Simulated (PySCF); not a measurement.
Precursor series Mo Cl-CH3. Gas-phase values, no solvent. One relaxed conformer stands for each flexible species; it need not be the lowest.

Level of theory: PBE-D3(BJ)/def2-TZVP // PBE-D3(BJ)/def2-SVP run with PySCF. 

```
species                                      HOMO–LUMO gap (eV)  mean distance from the central atom to its bonded neighbours (Å)  HOMO (eV)
-------------------------------------------  ------------------  ----------------------------------------------------------------  ---------
0 of 6 Cl replaced by CH3 ([Mo(Cl)6])                      1.55                                                             2.315      -7.84
1 of 6 Cl replaced by CH3                                   ___                                                             2.294        ___
3 of 6 Cl replaced by CH3 ([Mo(Cl)3(CH3)3])                1.60                                                             2.244      -6.71
4 of 6 Cl replaced by CH3                                  1.35                                                             2.221      -6.22
5 of 6 Cl replaced by CH3                                   ___                                                             2.186      -6.36
6 of 6 Cl replaced by CH3 ([Mo(CH3)6])                     2.83                                                             2.156        ___
```

Problem. What belongs in the gaps?

Solution. 
- 1 of 6 Cl replaced by CH3, HOMO–LUMO gap (eV): 0.93
- 1 of 6 Cl replaced by CH3, HOMO (eV): -6.80
- 5 of 6 Cl replaced by CH3, HOMO–LUMO gap (eV): 2.47
- 6 of 6 Cl replaced by CH3 ([Mo(CH3)6]), HOMO (eV): -5.86
